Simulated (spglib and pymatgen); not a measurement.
A powder of Ba(NiP₂)₂ is tetragonal.

Simulated powder pattern, Cu Kα, λ = 1.54184 Å (kinematic, ideal powder, no thermal factors, no anomalous dispersion; the 18 strongest lines at most, above 1 %, up to 2θ = 90°):

```json
[
 {"2θ (°)": "20.55", "I/Imax (%)": "20"},
 {"2θ (°)": "27.31", "I/Imax (%)": "88"},
 {"2θ (°)": "31.03", "I/Imax (%)": "7.2"},
 {"2θ (°)": "34.42", "I/Imax (%)": "100"},
 {"2θ (°)": "36.75", "I/Imax (%)": "83"},
 {"2θ (°)": "39.01", "I/Imax (%)": "9.9"},
 {"2θ (°)": "52.99", "I/Imax (%)": "31"},
 {"2θ (°)": "54.67", "I/Imax (%)": "47"},
 {"2θ (°)": "56.35", "I/Imax (%)": "23"},
 {"2θ (°)": "57.40", "I/Imax (%)": "22"},
 {"2θ (°)": "63.72", "I/Imax (%)": "15"},
 {"2θ (°)": "64.68", "I/Imax (%)": "7.6"},
 {"2θ (°)": "69.18", "I/Imax (%)": "10"},
 {"2θ (°)": "71.56", "I/Imax (%)": "10"},
 {"2θ (°)": "71.59", "I/Imax (%)": "13"},
 {"2θ (°)": "81.01", "I/Imax (%)": "7.4"},
 {"2θ (°)": "82.39", "I/Imax (%)": "16"},
 {"2θ (°)": "83.78", "I/Imax (%)": "7.3"}
]
```

### Question
What lattice and cell parameters give these lines?

### Answer
Centring I, a = b = 6.5314 Å, c = 5.7649 Å, α = β = γ = 90.00°. Lines: 20.55° (101), 27.31° (200), 31.03° (002), 34.42° (211), 36.75° (112), 39.01° (220), 52.99° (321), 54.67° (312), 56.35° (400), 57.40° (213), 63.72° (420), 64.68° (004), 69.18° (332), 71.56° (204), 71.59° (323), 81.01° (521), 82.39° (512), 83.78° (440). The structure behind the pattern has space group I4/mmm (No. 139); the lines alone need not fix it.

Coordinates from mp-28927 of the Materials Project (computed, not measured). By spglib and pymatgen, symprec 0.01 Å.
